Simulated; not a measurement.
Spectroscopic constants of MgS+, multiplicity 4 (an upper state: multiplicity 2 came lower at CCSD(T)/def2-TZVPP on PBE0 minima).

The constants come from a fifth-degree fit in 1/R (seven points, main isotopes). In def2 and cc sets the state is the lowest found near the PBE0 minimum, followed along R.

Run with an electronic-structure code (Gaussian orbitals).

```
level               r_e (Å)  ω_e (cm⁻¹)  B_e (cm⁻¹)  ω_e x_e (cm⁻¹)
------------------  -------  ----------  ----------  --------------
PBE/def2-TZVPP        2.779         206       0.159             1.6
PBE0/def2-TZVPP       2.751         214       0.163             1.6
wB97X-V/def2-TZVPP    2.750         214       0.163             1.7
CCSD/def2-TZVPP       2.744         218       0.163             1.9
CCSD(T)/def2-TZVPP    2.743         219       0.163             1.9
```

Correlated levels freeze the inner cores; with def2 sets outer-core shells near the valence are correlated too.

The program is a code for electronic structure.
